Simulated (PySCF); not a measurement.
B3LYP has the VWN-RPA correlation part, as in Gaussian. 

```xyz
6

O     -0.1581     1.1161     0.7200
C     -0.1255     0.1151     0.0638
O     -1.2085    -0.5005    -0.4519
S      1.3268    -0.8060    -0.3951
H     -1.9836     0.0201    -0.1873
H      2.1509     0.0387     0.2436
```

Charge 0, multiplicity 1.

**Question.** Give the Mulliken and meta-Löwdin atomic charges from B3LYP-D3(BJ)/def2-TZVP (PySCF).

**Answer.** 
| atom | Mulliken (e) | meta-Löwdin (e) |
|---|---|---|
| O1 | -0.29 | -0.45 |
| C2 | 0.29 | 0.44 |
| O3 | -0.36 | -0.46 |
| S4 | -0.12 | 0.00 |
| H5 | 0.33 | 0.36 |
| H6 | 0.16 | 0.11 |
